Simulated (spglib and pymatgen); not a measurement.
Total pair distribution g(r) of the ideal crystal, all pairs weighted alike, broadened by a Gaussian of σ = 0.08 Å:

(r (Å), g(r)): (2.0, 0.00); (2.1, 0.10); (2.2, 1.01); (2.3, 2.58); (2.4, 2.08); (2.5, 1.06); (2.6, 0.28); (2.7, 0.16); (2.8, 0.93); (2.9, 1.53); (3.0, 2.01); (3.1, 3.39); (3.2, 2.34); (3.3, 0.50); (3.4, 0.03); (3.5, 0.00); (3.6, 0.06); (3.7, 0.46); (3.8, 0.86); (3.9, 1.03); (4.0, 2.25); (4.1, 2.52); (4.2, 1.19); (4.3, 0.32); (4.4, 0.05); (4.5, 0.16); (4.6, 1.12); (4.7, 2.09); (4.8, 1.26); (4.9, 0.32); (5.0, 0.33); (5.1, 1.30); (5.2, 1.49); (5.3, 0.61); (5.4, 0.10); (5.5, 0.14); (5.6, 0.94); (5.7, 2.17); (5.8, 2.03); (5.9, 0.88); (6.0, 0.21)

Task: Pick the candidate that matches the pair distribution.
A) DyNiGe3, Cmmm (No. 65), a = 4.0583 Å, b = 21.4699 Å, c = 4.0746 Å, α = β = γ = 90.00°
B) Ni2GeO4, Fd-3m, origin choice 1 (No. 227), a = b = c = 8.2210 Å, α = β = γ = 90.00°
C) LaNiGe3, I4mm (No. 107), a = b = 4.4021 Å, c = 9.6821 Å, α = β = γ = 90.00°
D) Lu(NiGe)2, I4/mmm (No. 139), a = b = 3.9859 Å, c = 9.6710 Å, α = β = γ = 90.00°

Result: A, DyNiGe3, Cmmm (No. 65), a = 4.0583 Å, b = 21.4699 Å, c = 4.0746 Å, α = β = γ = 90.00°

Other candidates: Lu(NiGe)2, DFT-relaxed, Materials Project mp-13399; LaNiGe3, DFT-relaxed, Materials Project mp-1207245; Ni2GeO4, DFT-relaxed, Materials Project mp-22638.

Structure: Materials Project mp-1087478, relaxed with DFT. Worked out with spglib and pymatgen to 0.01 Å.
